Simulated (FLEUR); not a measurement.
**How the functional moves the magnetism of MnZn3**

How far do the magnetic results of MnZn3 hang on the functional?

Method: several functionals; all-electron FLAPW, Dirac cores, scalar-relativistic bands, in FLEUR MaX-R8.1.

**1. Starting point**

It takes space group Pm-3m (No. 221, cubic). Conventional cell: a = 3.860 Å, b = 3.860 Å, c = 3.860 Å, α = 90.00°, β = 90.00°, γ = 90.00°. Nearest to Mn lie 12 Zn at 2.73 Å. Nearest to Zn lie 4 Mn at 2.73 Å and 8 Zn at 2.73 Å. Farther neighbours are not listed.

**2. Set 1 (LDA (VWN)), start ferro +**

Each set takes another functional on the same cell and mesh.

inpgen writes inp.xml from crystal.txt; cutoffs, mixing, functional, smearing and local orbitals are then set in the file. The k list default-1 (kpts.xml, not shown) is a Γ-centred 8×8×8 mesh; where the ranks do not divide the number of points, some are split in two of half the weight.

Contents of inp.xml:

```
<?xml version="1.0" encoding="UTF-8" standalone="no"?>
<fleurInput fleurInputVersion="0.39">
   <comment>
      MnZn3
   </comment>
   <calculationSetup>
      <cutoffs Kmax="3.6" Gmax="10.8" GmaxXC="10.8" numbands="0"/>
      <scfLoop itmax="90" minDistance="0.00002" maxIterBroyd="15" imix="Anderson" alpha="0.1" precondParam="0.0" spinf="2.0" sdNocoIR="T"/>
      <coreElectrons ctail="T" frcor="F" kcrel="0" coretail_lmax="0"/>
      <xcFunctional name="vwn" relativisticCorrections="F"/>
      <magnetism jspins="2"/>
      <soc l_soc="F" theta="0.0" phi="0.0" spav="F"/>
      <expertModes spex="0" secvar="F"/>
      <geometryOptimization l_f="F" forcealpha="1.0" forcemix="BFGS" epsdisp="0.00001" epsforce="0.00001"/>
      <ldaU l_linMix="F" mixParam="0.05" spinf="1.0"/>
   </calculationSetup>
   <cell>
      <bzIntegration valenceElectrons="51.0" mode="hist" fermiSmearingEnergy="0.00110248">
         <kPointListSelection listName="default-1"/>
         <xi:include xmlns:xi="http://www.w3.org/2001/XInclude" href="kpts.xml"> </xi:include>
      </bzIntegration>
      <xi:include xmlns:xi="http://www.w3.org/2001/XInclude" href="sym.xml"> </xi:include>
      <bulkLattice scale="1.0">
         <bravaisMatrix>
            <row-1>    7.2943428409559994     0.0000000000000000     0.0000000000000000</row-1>
            <row-2>    0.0000000000000000     7.2943428409559994     0.0000000000000000</row-2>
            <row-3>    0.0000000000000000     0.0000000000000000     7.2943428409559994</row-3>
         </bravaisMatrix>
      </bulkLattice>
   </cell>
   <atomSpecies>
      <species name="Manganese 3.500" element="Mn" atomicNumber="25">
         <mtSphere radius="2.51" gridPoints="829" logIncrement="0.015"/>
         <atomicCutoffs lmax="10" lnonsphr="8"/>
         <electronConfig flipSpins="F">
            <coreConfig>(1s1/2) (2s1/2) (2p1/2) (2p3/2)</coreConfig>
            <valenceConfig>(3s1/2) (3p1/2) (3p3/2) (4s1/2) (3d3/2) (3d5/2)</valenceConfig>
            <stateOccupation state="(3d3/2)" spinUp="1.25" spinDown="0.75"/>
            <stateOccupation state="(3d5/2)" spinUp="3.0" spinDown="0.0"/>
         </electronConfig>
         <energyParameters s="4" p="4" d="3" f="4"/>
         <lo type="SCLO" l="0" n="3" eDeriv="0"/>
         <lo type="SCLO" l="1" n="3" eDeriv="0"/>
      </species>
      <species name="Zinc (Zn)" element="Zn" atomicNumber="30">
         <mtSphere radius="2.51" gridPoints="829" logIncrement="0.015"/>
         <atomicCutoffs lmax="10" lnonsphr="8"/>
         <electronConfig flipSpins="F">
            <coreConfig>(1s1/2) (2s1/2) (2p1/2) (2p3/2) (3s1/2) (3p1/2) (3p3/2)</coreConfig>
            <valenceConfig>(4s1/2) (3d3/2) (3d5/2)</valenceConfig>
         </electronConfig>
         <energyParameters s="4" p="4" d="3" f="4"/>
      </species>
   </atomSpecies>
   <atomGroups>
      <atomGroup species="Manganese 3.500">
         <relPos label="                   1">.0000000000 .0000000000 .0000000000</relPos>
         <force calculate="T" relaxXYZ="TTT"/>
      </atomGroup>
      <atomGroup species="Zinc (Zn)">
         <relPos label="                   2">.0000000000 1.000/2.000 1.000/2.000</relPos>
         <relPos label="                   3">1.000/2.000 .0000000000 1.000/2.000</relPos>
         <relPos label="                   4">1.000/2.000 1.000/2.000 .0000000000</relPos>
         <force calculate="T" relaxXYZ="TTT"/>
      </atomGroup>
   </atomGroups>
   <output dos="F" band="F" slice="F">
      <bandDOS minEnergy="-.5*Htr" maxEnergy="0.5*Htr" sigma="0.015" storeEVData="T"/>
      <plotting iplot="0" polar="F">
         <plot TwoD="T" vec1="  1.0  0.0  0.0" vec2="  0.0  1.0  0.0" vec3="  0.0  0.0  1.0" zero="  0.0  0.0  0.0" file="plot"/>
      </plotting>
      <moessbauerParams electricFieldGradient="F" isomerShift="F" coreHyperfine="F" valenceHyperfine="F"/>
   </output>
</fleurInput>
```

Contents of crystal.txt:

```
MnZn3
&input film=F cartesian=F /
3.86000000000  0.00000000000  0.00000000000
0.00000000000  3.86000000000  0.00000000000
0.00000000000  0.00000000000  3.86000000000
1.8897261246
1.0 1.0 1.0

4
25 0.00000000000  0.00000000000  0.00000000000 : 3.500
30 0.00000000000  0.50000000000  0.50000000000
30 0.50000000000  0.00000000000  0.50000000000
30 0.50000000000  0.50000000000  0.00000000000

&kpt div1=8 div2=8 div3=8 gamma=T /
```

Run with:

```
$ OMP_NUM_THREADS=1 inpgen -f crystal.txt > inpgen.log  # inp.xml is then edited as shown
$ OMP_NUM_THREADS=1 mpirun -n 2 fleur_MPI > fleur.log
```

Log:

```text
Welcome to FLEUR        (www.flapw.de)
      MaX-Release 8.1          (www.max-centre.eu)

 ========== k-point set info ==========
 Selected k-point list: default-1
 k-point list type: mesh
 0 x 0 x 0
 Number of k points: 36

 ------------Calculation Setup---------------------------
 Number of MPI-tasks      :            2
 Number of PE/node        :            2
 Number of OMP-threads    :            1
 k-points in parallel     :            2
 pe's per k-point         :            1
 No of k-point loops      :           18
 Eigenvalue solver        :       lapack
 Number of basis functions:          344
 Approximate size of matrices (H+S) per k-point:         0.002 GB
 --------------------------------------------------------
 Iteration:     1   Distance:      21.01739257 me/bohr^3
 Iteration:     2   Distance:       7.61914838 me/bohr^3
 Iteration:     3   Distance:       5.52675715 me/bohr^3
 Iteration:     4   Distance:       3.62480406 me/bohr^3
 Iteration:     5   Distance:       0.96862573 me/bohr^3
 Iteration:     6   Distance:       0.89159676 me/bohr^3
 Iteration:     7   Distance:       0.53068825 me/bohr^3
 Iteration:     8   Distance:       0.38928843 me/bohr^3
 Iteration:     9   Distance:       0.28112507 me/bohr^3
 Iteration:    10   Distance:       0.18984721 me/bohr^3
 Iteration:    11   Distance:       0.09644058 me/bohr^3
 Iteration:    12   Distance:       0.05808521 me/bohr^3
 Iteration:    13   Distance:       0.02747958 me/bohr^3
 Iteration:    14   Distance:       0.00182902 me/bohr^3
 Iteration:    15   Distance:       0.00108736 me/bohr^3
 Iteration:    16   Distance:       0.00105238 me/bohr^3
 Iteration:    17   Distance:       0.00095190 me/bohr^3
 Iteration:    18   Distance:       0.00084121 me/bohr^3
 Iteration:    19   Distance:       0.00050252 me/bohr^3
 Iteration:    20   Distance:       0.00010875 me/bohr^3
 Iteration:    21   Distance:       0.00002980 me/bohr^3
 Iteration:    22   Distance:       0.00000798 me/bohr^3

 ********************************************************************
 Run finished successfully
 Stop message:
   all done
 ********************************************************************

--- out.xml (last complete iteration) ---
<iteration numberForCurrentRun="   22" overallNumber="   22">
         [... left out ...]
         <bandgap value="0.0084405207" units="eV"/>
         <sumValenceSingleParticleEnergies value="-12.6725932874" units="Htr"/>
         <FermiEnergy value="0.2517967379" units="Htr"/>
         <valenceDensity>
            <mtCharges spin="1">
               <mtCharge atomType="1" total="8.4931122" s="1.1930951" p="3.1754652" d="4.1142915" f="0.0078818"/>
               <mtCharge atomType="2" total="5.5916573" s="0.3512047" p="0.3088076" d="4.9176864" f="0.0106347"/>
            </mtCharges>
            <mtCharges spin="2">
               <mtCharge atomType="1" total="5.5322240" s="1.1568859" p="3.1750060" d="1.1895264" f="0.0083538"/>
               <mtCharge atomType="2" total="5.6700636" s="0.3890015" p="0.3569827" d="4.9131035" f="0.0087476"/>
            </mtCharges>
            <spinDependentCharge spin="1" total="26.8471324" interstitial="1.5790483" mtSpheres="25.2680840"/>
            <spinDependentCharge spin="2" total="24.1528676" interstitial="1.6104527" mtSpheres="22.5424149"/>
            <totalCharge value="51.0000000000"/>
         </valenceDensity>
         [... left out ...]
         <magneticMomentsInMTSpheres units="muBohr">
            <globalMagMoment atomType="1" vec="0.00000   0.00000   2.96089"/>
            <localMagMoment atomType="1" vec="0.00000   0.00000   2.96089"/>
            <globalMagMoment atomType="2" vec="0.00000   0.00000  -0.07840"/>
            <localMagMoment atomType="2" vec="0.00000   0.00000  -0.07840"/>
         </magneticMomentsInMTSpheres>
         [... left out ...]
         <totalEnergy value="    -6536.9351189983" units="Htr">
            <sumOfEigenvalues value="    -3749.8903882890">
               <coreElectrons value="-3737.2177950016"/>
               <valenceElectrons value="-12.6725932874"/>
            </sumOfEigenvalues>
            <densityCoulombPotentialIntegral value="-10057.4857702282"/>
            <densityEffectivePotentialIntegral value="-10397.7961775855"/>
            <chargeDenXCDenIntegral value="-257.0220002483"/>
            <FockExchangeEnergyValence value="0.0000000000"/>
            <FockExchangeEnergyCore value="0.0000000000"/>
         [... left out ...]
            <tkbTimesEntropy value="0.0002599046"/>
            <freeEnergy value="-6536.9353789029"/>
            <extrapolationTo0K value="-6536.9352489506"/>
         </totalEnergy>
         <densityConvergence units="me/bohr^3">
            <chargeDensity spin="1" distance="0.0000042101"/>
            <chargeDensity spin="2" distance="0.0000041003"/>
            <overallChargeDensity distance="0.0000023245"/>
            <spinDensity distance="0.0000079794"/>
         </densityConvergence>
      </iteration>
```

The job ended after 51 s (2 MPI ranks of Arm Neoverse V2, shared host; peak memory 0.13 GiB; 1.7 min of CPU time).

Spin moment in the muffin-tin sphere by atom:

| atom | spin moment in the muffin-tin sphere (μB) |
| --- | --- |
| Mn1 | 2.96 |
| Zn2 | -0.08 |
| Zn3 | -0.08 |
| Zn4 | -0.08 |

Read from the output:

- free energy: -177879.0735 eV
- program's band gap on this mesh (in a metal only a level spacing): 0.008441 eV
- magnetization: 2.694 μB
- final state: ferromagnetic, with opposed induced moments

After 22 cycles the largest moment stands at 2.96 μB.

**3. Set 2 (PBE), start ferro +**

inp.xml: that of step 2 with these lines changed.

```diff
@@ -9,3 +9,3 @@
       <coreElectrons ctail="T" frcor="F" kcrel="0" coretail_lmax="0"/>
-      <xcFunctional name="vwn" relativisticCorrections="F"/>
+      <xcFunctional name="pbe" relativisticCorrections="F"/>
       <magnetism jspins="2"/>
```

crystal.txt is that of step 2.

Log:

```text
[banner, memory and clock lines left out]
Welcome to FLEUR        (www.flapw.de)
      MaX-Release 8.1          (www.max-centre.eu)

 ========== k-point set info ==========
 Selected k-point list: default-1
 k-point list type: mesh
 0 x 0 x 0
 Number of k points: 36

 [... set-up left out ...]
 Iteration:     1   Distance:      20.45723765 me/bohr^3
 Iteration:     2   Distance:       7.42537974 me/bohr^3
 Iteration:     3   Distance:       5.58039676 me/bohr^3
 Iteration:     4   Distance:       3.67529423 me/bohr^3
 Iteration:     5   Distance:       1.19900078 me/bohr^3
 Iteration:     6   Distance:       0.83472457 me/bohr^3
 Iteration:     7   Distance:       0.28074323 me/bohr^3
 Iteration:     8   Distance:       0.31706900 me/bohr^3
[... lines left out ...]
 Iteration:    15   Distance:       0.00084604 me/bohr^3
 Iteration:    16   Distance:       0.00080219 me/bohr^3
 Iteration:    17   Distance:       0.00066055 me/bohr^3
 Iteration:    18   Distance:       0.00033163 me/bohr^3
 Iteration:    19   Distance:       0.00011332 me/bohr^3
 Iteration:    20   Distance:       0.00001948 me/bohr^3

 ********************************************************************
 Run finished successfully
 Stop message:
   all done
 ********************************************************************

--- out.xml (last complete iteration) ---
<iteration numberForCurrentRun="   20" overallNumber="   20">
         [... left out ...]
         <bandgap value="0.0093219817" units="eV"/>
         <sumValenceSingleParticleEnergies value="-12.0287554958" units="Htr"/>
         <FermiEnergy value="0.2678029018" units="Htr"/>
         [... left out ...]
         <magneticMomentsInMTSpheres units="muBohr">
            <globalMagMoment atomType="1" vec="0.00000   0.00000   3.14698"/>
            <globalMagMoment atomType="2" vec="0.00000   0.00000  -0.08907"/>
         </magneticMomentsInMTSpheres>
         [... left out ...]
         <totalEnergy value="    -6547.0283781832" units="Htr">
            <sumOfEigenvalues value="    -3755.3215876167">
               <coreElectrons value="-3743.2928321209"/>
               <valenceElectrons value="-12.0287554958"/>
            </sumOfEigenvalues>
         [... left out ...]
            <freeEnergy value="-6547.0286046769"/>
            <extrapolationTo0K value="-6547.0284914301"/>
         </totalEnergy>
         <densityConvergence units="me/bohr^3">
            <chargeDensity spin="1" distance="0.0000123755"/>
            <chargeDensity spin="2" distance="0.0000128226"/>
            <overallChargeDensity distance="0.0000159879"/>
            <spinDensity distance="0.0000194815"/>
         </densityConvergence>
      </iteration>
```

It took 49 s on 2 MPI ranks; peak memory 0.17 GiB.

Spin moment in the muffin-tin sphere by atom:

```csv
atom,spin moment in the muffin-tin sphere (μB)
Mn1,3.15
Zn2,-0.09
Zn3,-0.09
Zn4,-0.09
```

Read from the output:

| Item | Value |
| --- | --- |
| free energy | -178153.7241 eV |
| program's band gap on this mesh (in a metal only a level spacing) | 0.009322 eV |
| magnetization | 2.828 μB |
| final state | ferromagnetic, with opposed induced moments |

The largest moment moves by +0.19 μB from set 1, at 0.96 times its CPU time.

**4. Set 3 (PBEsol), start ferro +**

inp.xml: that of step 3 with these lines changed.

```diff
@@ -9,3 +9,3 @@
       <coreElectrons ctail="T" frcor="F" kcrel="0" coretail_lmax="0"/>
-      <xcFunctional name="pbe" relativisticCorrections="F"/>
+      <xcFunctional name="PBEs" relativisticCorrections="F"/>
       <magnetism jspins="2"/>
```

crystal.txt is that of step 3.

Log:

```text
[banner, memory and clock lines left out]
Welcome to FLEUR        (www.flapw.de)
      MaX-Release 8.1          (www.max-centre.eu)

 ========== k-point set info ==========
 Selected k-point list: default-1
 k-point list type: mesh
 0 x 0 x 0
 Number of k points: 36

 [... set-up left out ...]
 Iteration:     1   Distance:      20.11743871 me/bohr^3
 Iteration:     2   Distance:       7.62338538 me/bohr^3
 Iteration:     3   Distance:       5.59563796 me/bohr^3
 Iteration:     4   Distance:       3.70539685 me/bohr^3
 Iteration:     5   Distance:       1.15897123 me/bohr^3
[...]
<sumOfEigenvalues value="    -3752.5240784091">
               <coreElectrons value="-3740.2731474805"/>
               <valenceElectrons value="-12.2509309286"/>
            </sumOfEigenvalues>
         [... left out ...]
            <freeEnergy value="-6541.7159338514"/>
            <extrapolationTo0K value="-6541.7158216361"/>
         </totalEnergy>
         <densityConvergence units="me/bohr^3">
            <chargeDensity spin="1" distance="0.0000028295"/>
            <chargeDensity spin="2" distance="0.0000022529"/>
            <overallChargeDensity distance="0.0000042552"/>
            <spinDensity distance="0.0000028385"/>
         </densityConvergence>
      </iteration>
```

Wall time 54 s (2 MPI ranks); peak memory 0.16 GiB; 1.8 min of CPU time.

Read from the output:

| Item | Value |
| --- | --- |
| free energy | -178009.1590 eV |
| program's band gap on this mesh (in a metal only a level spacing) | 0.01278 eV |
| magnetization | 2.821 μB |
| final state | ferromagnetic, with opposed induced moments |
| largest moment | 3.123 μB |

The largest moment moves by -0.02 μB from set 2, at 1.1 times its CPU time.

**5. Set 4 (revPBE), start ferro +**

inp.xml: that of step 4 with these lines changed.

```diff
@@ -9,3 +9,3 @@
       <coreElectrons ctail="T" frcor="F" kcrel="0" coretail_lmax="0"/>
-      <xcFunctional name="PBEs" relativisticCorrections="F"/>
+      <xcFunctional name="rpbe" relativisticCorrections="F"/>
       <magnetism jspins="2"/>
```

crystal.txt is that of step 4.

Log:

```text
[banner, memory and clock lines left out]
Welcome to FLEUR        (www.flapw.de)
      MaX-Release 8.1          (www.max-centre.eu)

 ========== k-point set info ==========
 Selected k-point list: default-1
 k-point list type: mesh
 0 x 0 x 0
 Number of k points: 36

 [... set-up left out ...]
 Iteration:     1   Distance:      20.18230954 me/bohr^3
 Iteration:     2   Distance:       7.37838807 me/bohr^3
 Iteration:     3   Distance:       5.60427967 me/bohr^3
 Iteration:     4   Distance:       3.70109560 me/bohr^3
 Iteration:     5   Distance:       1.36804379 me/bohr^3
[...]
<sumOfEigenvalues value="    -3755.1986884257">
               <coreElectrons value="-3743.3322531750"/>
               <valenceElectrons value="-11.8664352507"/>
            </sumOfEigenvalues>
         [... left out ...]
            <freeEnergy value="-6547.5777149194"/>
            <extrapolationTo0K value="-6547.5775986209"/>
         </totalEnergy>
         <densityConvergence units="me/bohr^3">
            <chargeDensity spin="1" distance="0.0000131336"/>
            <chargeDensity spin="2" distance="0.0000124913"/>
            <overallChargeDensity distance="0.0000180145"/>
            <spinDensity distance="0.0000182353"/>
         </densityConvergence>
      </iteration>
```

It took 50 s on 2 MPI ranks; peak memory 0.16 GiB.

Read from the output:

```
free energy                                                       : -178168.6662 eV
program's band gap on this mesh (in a metal only a level spacing) : 0.007546 eV
magnetization                                                     : 2.861 μB
final state                                                       : ferromagnetic, with opposed induced moments
largest moment                                                    : 3.195 μB
```

The largest moment moves by +0.07 μB from set 3, at 0.93 times its CPU time.

**6. Set 5 (Wu-Cohen GGA), start ferro +**

inp.xml: that of step 5 with these lines changed.

```diff
@@ -9,3 +9,3 @@
       <coreElectrons ctail="T" frcor="F" kcrel="0" coretail_lmax="0"/>
-      <xcFunctional name="rpbe" relativisticCorrections="F"/>
+      <xcFunctional name="wc" relativisticCorrections="F"/>
       <magnetism jspins="2"/>
```

crystal.txt is that of step 5.

Log:

```text
[banner, memory and clock lines left out]
Welcome to FLEUR        (www.flapw.de)
      MaX-Release 8.1          (www.max-centre.eu)

 ========== k-point set info ==========
 Selected k-point list: default-1
 k-point list type: mesh
 0 x 0 x 0
 Number of k points: 36

 [... set-up left out ...]
 Iteration:     1   Distance:      20.84342910 me/bohr^3
 Iteration:     2   Distance:       7.58217416 me/bohr^3
 Iteration:     3   Distance:       5.61725407 me/bohr^3
 Iteration:     4   Distance:       3.68669271 me/bohr^3
 Iteration:     5   Distance:       1.10003571 me/bohr^3
[...]
<sumOfEigenvalues value="    -3755.0936379155">
               <coreElectrons value="-3742.7763139506"/>
               <valenceElectrons value="-12.3173239648"/>
            </sumOfEigenvalues>
         [... left out ...]
            <freeEnergy value="-6545.3167636936"/>
            <extrapolationTo0K value="-6545.3166479758"/>
         </totalEnergy>
         <densityConvergence units="me/bohr^3">
            <chargeDensity spin="1" distance="0.0000035869"/>
            <chargeDensity spin="2" distance="0.0000040892"/>
            <overallChargeDensity distance="0.0000065457"/>
            <spinDensity distance="0.0000040408"/>
         </densityConvergence>
      </iteration>
```

Wall time 53 s (2 MPI ranks); peak memory 0.17 GiB.

Read from the output:

* free energy: -178107.1426 eV
* program's band gap on this mesh (in a metal only a level spacing): 0.01008 eV
* magnetization: 2.813 μB
* final state: ferromagnetic, with opposed induced moments
* largest moment: 3.115 μB

The largest moment moves by -0.08 μB from set 4, at 1.1 times its CPU time.

(Continued in part 2 of 2.)

[Logs and program files are shortened in this print: banners, set-up blocks, solver, clock and traceback lines can be left out without a mark of their own.]

[Logs are printed without paths, hosts, clocks, repeated set-up lines and the standing remarks that a program may print on its own settings, such as how far it seeks lower states.]

[Hosts, paths, dates, database ids (printed as entryN), source tags and the programs' standing remarks are cut or masked in the printed files.]

[Where a cell is said to come from a database of computed structures, the database is the Materials Project.]
